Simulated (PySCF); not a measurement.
Gas-phase reaction: AlF2OH + 2 O3 + 2 HF → Al(OH)3 + 4 FO

Energies from PySCF, thermal terms from the rigid-rotor harmonic-oscillator model, ideal gas at 1 bar. † marks an energy on the PBE0/def2-TZVP geometry and frequencies; other levels use their own. Open shells (unrestricted): FO (multiplicity 2); the rest are closed-shell singlets. Spin-orbit splitting is ignored; it lowers the true energy and changes the entropy of FO. AlF2OH, Al(OH)3: computed as isolated molecules; such fragments, hydroxides, amides, oligomers or adducts are transient or little studied in the gas. Strong static correlation: O3.

PBE0/def2-TZVP gives ΔH°(298 K) = 729 kJ.

What do r2SCAN/def2-TZVP†, BLYP/def2-TZVP†, LDA/def2-TZVP† give?

r2SCAN/def2-TZVP†: 760 kJ; BLYP/def2-TZVP†: 784 kJ; LDA/def2-TZVP†: 947 kJ. For scale, ΔH°(298 K) is 729 kJ at this level, 719 kJ at ωB97M-V/def2-TZVP†, and runs from 189 to 1024 kJ over the 20 levels computed († marks an energy on the PBE0/def2-TZVP geometry).
